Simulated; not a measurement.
Species: H3BrO3Si, SMILES `O[Si](O)(O)Br` (charge 0, multiplicity 1).

Q: Give a relaxed geometry from PBE0-D4/def2-TZVP.

A: This is not unique; one that fits is the end point of this relaxation, one of several conformers (outside a Z-matrix the atoms follow the SMILES, hydrogens last).
Bonds (Å): O1–Si2 1.619, O1–H6 0.958, Si2–O3 1.619, Si2–O4 1.619, Si2–Br5 2.231, O3–H7 0.958, O4–H8 0.958. Angles (°): Si2–O1–H6 118.1, O1–Si2–O3 109.6, O1–Si2–O4 109.6, O1–Si2–Br5 109.3, O3–Si2–O4 109.6, O3–Si2–Br5 109.3, O4–Si2–Br5 109.3, Si2–O3–H7 118.1, Si2–O4–H8 118.1.
